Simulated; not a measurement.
Consider the energy of the reaction as written. Reaction: S (Fddd) + Au (fcc) → cell A. A negative value means that the right-hand side lies lower.

Cell A: a sheet of composition AuS, 2 atoms, square cell of 3.48 Å (12.1 Å²), symmetry P4/mmm within 0.02 Å, 0.0 Å thick under 16 Å of vacuum, in-plane vectors relaxed; planes from bottom to top: AuS, all atoms in one plane; a model cell; spin state with PBE: no moments, k-point mesh 10×10×1.
```xyz
2
Lattice="3.4776 0.0000 0.0000 0.0000 3.4776 0.0000 0.0000 0.0000 16.0000" Properties=species:S:1:pos:R:3 pbc="T T T"
Au     0.0000     0.0000     8.0000
S      1.7388     1.7388     8.0000
```

Reference: S (Fddd), 32 atoms in the cell, k-point mesh 4×4×4 on the run's own vectors. Conventional cell: a = 10.3211 Å, b = 12.6924 Å, c = 24.3750 Å, α = 90.00°, β = 90.00°, γ = 90.00°.

Reference: Au (fcc, Fm-3m), 1 atom in the cell, k-point mesh 24×24×24 on the run's own vectors. Conventional cell: a = b = c = 4.103 Å, α = β = γ = 90.00°.

Computed with an electronic-structure code (plane waves, PAW), the program's default PAW set, cutoff 420 eV, 500 eV for r2SCAN. The structures are at rest with PBE+D3(BJ); other levels are single points on them. Neutral cells; Fermi-Dirac smearing of at most 0.10 eV in the solids, energies taken to zero width. The lattices are those relaxed with PBE+D3(BJ), so at other levels the solids can be strained, which adds to the spread. Larger cells are relaxed from a start prepared with the learned potential CHGNet, on a coarser mesh till forces fall under 0.03 eV/Å, which some starts already meet. A dispersion term (D3(BJ), or D4 for r2SCAN) was computed beside these levels and is taken off wherever the name lacks it. Nuclei at rest; no vibrational terms. Cells are local rest points, mostly with their start's symmetry. The runs are scalar-relativistic, without spin-orbit coupling. Cell A has symmetry P4/mmm within 0.02 Å and got no random move, so less symmetric positions, which may lie lower, weren't tried.

Question: What is the computed value (PBE)?

Answer: 0.53 eV, for S (Fddd) + Au (fcc) → cell A.

Question: How does the value move with the functional?

Answer: 
```csv
Level,value (eV),less PBE
PBE+D3(BJ),1.04,0.51
r2SCAN,0.66,0.13
r2SCAN+D4,0.86,0.33
```

The levels shown span 0.51 eV, from PBE (0.53) to PBE+D3(BJ) (1.04).

The program is a code for electronic structure.
